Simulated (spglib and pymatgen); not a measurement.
```cif
data_Fe2La2Si2
_chemical_formula_sum 'La2 Fe2 Si2'
_space_group_name_H-M_alt 'P4/nmm :1'
_space_group_IT_number 129
_space_group_name_Hall 'P 4ab 2ab -1ab'
_cell_length_a 4.14043
_cell_length_b 4.14043
_cell_length_c 7.30625
_cell_angle_alpha 90.000
_cell_angle_beta 90.000
_cell_angle_gamma 90.000
loop_
_space_group_symop_operation_xyz
  'x, y, z'
  '-y+1/2, x+1/2, z'
  '-x, -y, z'
  'y+1/2, -x+1/2, z'
  'x+1/2, -y+1/2, -z'
  '-y, -x, -z'
  '-x+1/2, y+1/2, -z'
  'y, x, -z'
  '-x+1/2, -y+1/2, -z'
  'y, -x, -z'
  'x+1/2, y+1/2, -z'
  '-y, x, -z'
  '-x, y, z'
  'y+1/2, x+1/2, z'
  'x, -y, z'
  '-y+1/2, -x+1/2, z'
loop_
_atom_site_label
_atom_site_type_symbol
_atom_site_symmetry_multiplicity
_atom_site_Wyckoff_symbol
_atom_site_fract_x
_atom_site_fract_y
_atom_site_fract_z
_atom_site_occupancy
La1 La 2 c 0.00000 0.50000 0.31187 1
Fe1 Fe 2 a 0.00000 0.00000 0.00000 1
Si1 Si 2 c 0.50000 0.00000 0.16567 1
```

Q: Decompose the zone-centre vibrations into irreducible representations and say which are IR or Raman active.

A: Point group 4/mmm, 6 atoms in the primitive cell, 18 modes. Γ = 2A1g + B1g + 3Eg + 3A2u + 3Eu. Acoustic: A2u + Eu. IR active: 2A2u + 2Eu. Raman active: 2A1g + B1g + 3Eg. Silent: none. (Labels as in phonopy's character tables, standard setting.)

Q: Can this crystal be polar, piezoelectric or chiral, and how many independent tensor components has it?

A: 
- Point group = 4/mmm
- Centre of inversion = yes
- Chiral (Sohncke) group = no
- Spontaneous polarisation = forbidden
- Dielectric tensor = 2 independent; non-zero ε11, ε22, ε33
- Piezoelectric tensor = all zero
- Elastic tensor = 6 independent; non-zero C11, C12, C13, C22, C23, C33, C44, C55, C66

(Cartesian frame: a along x, b in the xy plane; Voigt indices.)

Structure: Materials Project mp-505332, relaxed with DFT. (spglib and pymatgen; tolerance 0.01 Å.)
